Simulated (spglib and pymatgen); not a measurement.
Space group Pm-3m (No. 221); a = b = c = 3.8866 Å, α = β = γ = 90.00°

| atom | site | symmetry | x | y | z |
|---|---|---|---|---|---|
| Nd | 1a | m-3m | 0.0000 | 0.0000 | 0.0000 |
| Tl | 1b | m-3m | 0.5000 | 0.5000 | 0.5000 |

Describe the stacking of atomic layers parallel to (001) and the surface mesh of an ideal cut.

Surface mesh 3.887 Å × 3.887 Å, angle 90.0°, area 15.11 Å². The stacking repeats (up to a lateral shift) every 3.887 Å. Layers (atoms within 0.1 Å grouped), per mesh:

```tsv
layer	height (Å)	atoms	gap to next (Å)
1	0.00	Tl	1.94
2	1.94	Nd	1.94
```

Coordinates from mp-571405 of the Materials Project (computed, not measured). Analysis: spglib and pymatgen, 0.01 Å.
